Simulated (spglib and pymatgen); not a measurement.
Space group P2₁2₁2₁ (No. 19); a = 6.0687 Å, b = 7.4199 Å, c = 10.0629 Å, α = 90.00°, β = 90.00°, γ = 90.00°

```json
[
 {"atom": "Sr", "site": "4a", "symmetry": "1", "x": "0.0190", "y": "0.2511", "z": "0.2910"},
 {"atom": "Ge", "site": "4a", "symmetry": "1", "x": "0.4760", "y": "0.4624", "z": "0.4128"},
 {"atom": "Pb", "site": "4a", "symmetry": "1", "x": "0.0656", "y": "0.0617", "z": "0.9089"},
 {"atom": "O", "site": "4a", "symmetry": "1", "x": "0.0448", "y": "0.9388", "z": "0.4310"},
 {"atom": "O", "site": "4a", "symmetry": "1", "x": "0.7517", "y": "0.0514", "z": "0.1741"},
 {"atom": "O", "site": "4a", "symmetry": "1", "x": "0.3947", "y": "0.2366", "z": "0.4509"},
 {"atom": "O", "site": "4a", "symmetry": "1", "x": "0.2115", "y": "0.0125", "z": "0.6927"}
]
```

Task: How many optical modes are there at Γ, of which symmetry, and which show in IR and Raman spectra?

Result: Point group 222, 28 atoms in the primitive cell, 84 modes. Γ = 21A + 21B1 + 21B2 + 21B3. Acoustic: B1 + B2 + B3. IR active: 20B1 + 20B2 + 20B3. Raman active: 21A + 20B1 + 20B2 + 20B3. Silent: none. (Labels as in phonopy's character tables, standard setting.)

Task: Can this crystal be polar, piezoelectric or chiral, and how many independent tensor components has it?

Result: 
| Property | Result |
|---|---|
| Point group | 222 |
| Centre of inversion | no |
| Chiral (Sohncke) group | yes |
| Spontaneous polarisation | forbidden |
| Dielectric tensor | 3 independent; non-zero ε11, ε22, ε33 |
| Piezoelectric tensor | 3 independent; non-zero d14, d25, d36 |
| Elastic tensor | 9 independent; non-zero C11, C12, C13, C22, C23, C33, C44, C55, C66 |

(Cartesian frame: a along x, b in the xy plane; Voigt indices.)

Coordinates from mp-1192743 of the Materials Project (computed, not measured). Analysis: spglib and pymatgen, 0.01 Å.
